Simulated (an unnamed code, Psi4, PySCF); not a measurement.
H$_{4}$Al$_{2}$Cl$_{2}$, singlet, at a GFN2-xTB geometry (such geometries of metal compounds can be far from the true shape). Base run: MP2/cc-pVDZ run with PySCF.

The PySCF input:
```python
from pyscf import gto, scf, mp

mol = gto.Mole()
mol.atom = '''
    Al    1.55620752   -0.01473727    0.00364963
    Al   -1.55620752    0.01473727   -0.00364963
    Cl    0.01456879    1.54563243    0.02913942
    H     2.25190098   -0.04718921    1.37716227
    H     2.25882487    0.00447267   -1.36658368
    Cl   -0.01456879   -1.54563243   -0.02913942
    H    -2.25882487   -0.00447267    1.36658368
    H    -2.25190098    0.04718921   -1.37716227
'''
mol.basis = 'cc-pvdz'
mol.verbose = 4
mol.build()

mf = scf.RHF(mol)
mf.kernel()

pt = mp.MP2(mf)
pt.kernel()
print('E(MP2) = %.10f' % pt.e_tot)
```

The same geometry, method and basis name were run in the unnamed code and Psi4 and PySCF, at each program's defaults and at the settings that a row names. The base is PySCF at its defaults. Differences at the defaults can come from grids, fitting, cores and function types together.

```csv
code and settings,ΔE vs base (mEh),basis functions,E (Eh),SCF cycles
"PySCF, defaults (exact integrals, spherical functions, all electrons correlated)",0.000,92,-1405.74279,9
"Psi4, defaults (density fitting with its default set, spherical functions, all electrons correlated)",[?],92,[?],9
"unnamed code, defaults (factorised integrals, spherical functions, frozen core)",25.488,92,-1405.71730,-
"PySCF, frozen core",25.476,92,-1405.71731,9
"Psi4, exact integrals, spherical functions, frozen core",25.476,92,-1405.71731,9
"unnamed code, high accuracy, frozen core",25.476,92,-1405.71731,-
```

Question: Complete the blanks.

Answer: 
- Psi4, defaults (density fitting with its default set, spherical functions, all electrons correlated), ΔE vs base (mEh): 0.266
- Psi4, defaults (density fitting with its default set, spherical functions, all electrons correlated), E (Eh): -1405.74252
